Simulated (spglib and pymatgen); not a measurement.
Space group Pna2₁ (No. 33); a = 8.3450 Å, b = 21.0343 Å, c = 6.0576 Å, α = 90.00°, β = 90.00°, γ = 90.00°

```tsv
atom	site	symmetry	x	y	z
Cs	4a	1	0.2036	0.0616	0.0148
Nb	4a	1	0.2036	0.3527	0.2591
Cu	4a	1	0.4614	0.2528	0.2666
Cu	4a	1	0.2043	0.3530	0.7593
Te	4a	1	0.0370	0.8559	0.0121
Te	4a	1	0.0536	0.6510	0.0134
Te	4a	1	0.2110	0.2495	0.0022
Te	4a	1	0.1907	0.4548	0.0069
```

Which lines does a powder of this crystal give with Cu Kα radiation (λ = 1.54184 Å)?

Simulated powder pattern, Cu Kα, λ = 1.54184 Å (kinematic, ideal powder, no thermal factors, no anomalous dispersion; the 30 strongest lines at most, above 1 %, up to 2θ = 90°):

```
2θ (°)   d (Å)  I/Imax (%)             hkl
------  ------  ----------  --------------
8.41    10.517          21           (020)
13.55    6.537          17           (120)
15.22    5.821         6.4           (011)
21.29    4.173         6.9           (200)
22.93    3.878         5.7           (220)
25.78    3.455         100           (051)
25.93    3.436          32           (201)
26.28    3.391          61           (211)
28.94    3.086         9.2           (231)
29.49    3.029          14           (002)
30.17    2.962         8.4           (250)
32.58    2.748          11           (122)
40.61    2.222          40           (242)
42.69    2.118          29           (252)
43.00    2.103          22        (0 10 0)
43.60    2.076          19           (410)
45.13    2.009          30           (262)
47.02    1.933         9.9           (291)
49.34    1.847          10           (441)
50.11    1.820          16           (053)
50.39    1.811         9.3           (213)
50.90    1.794         8.4        (2 10 1)
53.29    1.719         9.5           (461)
54.95    1.671         7.8        (2 11 1)
59.38    1.556         6.5           (490)
61.20    1.514         8.4           (004)
74.00    1.281         5.6        (2 14 2)
77.70    1.229         7.4  (0 10 4)+(642)
78.12    1.223         6.3           (414)
79.12    1.210          14           (652)
```

Coordinates from mp-505321 of the Materials Project (computed, not measured). (spglib and pymatgen; tolerance 0.01 Å.)
